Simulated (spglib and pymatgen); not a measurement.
Zn3Cu: one structure

```
CELL_PARAMETERS angstrom
      5.37685     0.00000     0.00000
     -2.68843     4.65649     0.00000
      0.00000     0.00000     4.21904
ATOMIC_POSITIONS crystal
  Zn 0.16972 0.33945 0.25000
  Zn 0.83028 0.66055 0.75000
  Zn 0.83028 0.16972 0.75000
  Zn 0.16972 0.83028 0.25000
  Zn 0.66055 0.83028 0.25000
  Zn 0.33945 0.16972 0.75000
  Cu 0.33333 0.66667 0.75000
  Cu 0.66667 0.33333 0.25000
```

### Question
Give the reciprocal lattice vectors (with 2π) and the volume of the Brillouin zone.

### Answer
rows in 1/Å:
```
1.1686  0.6747  0.0000
0.0000  1.3493  0.0000
0.0000  0.0000  1.4892
```

Zone volume 2.348 Å⁻³.

### Question
Reduce the Γ-centred 12×12×10 Monkhorst–Pack mesh by symmetry and time reversal: how many points are left?

### Answer
114 of 1440.

### Question
Give a standard band path and its points in this reciprocal basis.

### Answer
This is not unique; one that fits is the path of Hinuma et al. (seekpath, lattice type hP2): Γ–M, M–K, K–Γ, Γ–A, A–L, L–H, H–A, L–M, H–K.

| point | k1 | k2 | k3 |
|---|---|---|---|
| Γ | 0.0000 | 0.0000 | 0.0000 |
| M | 0.5000 | 0.0000 | 0.0000 |
| K | 0.3333 | 0.3333 | 0.0000 |
| A | 0.0000 | 0.0000 | 0.5000 |
| L | 0.5000 | 0.0000 | 0.5000 |
| H | 0.3333 | 0.3333 | 0.5000 |

Structure: Materials Project mp-972042, relaxed with DFT. Analysis: spglib and pymatgen, 0.01 Å.
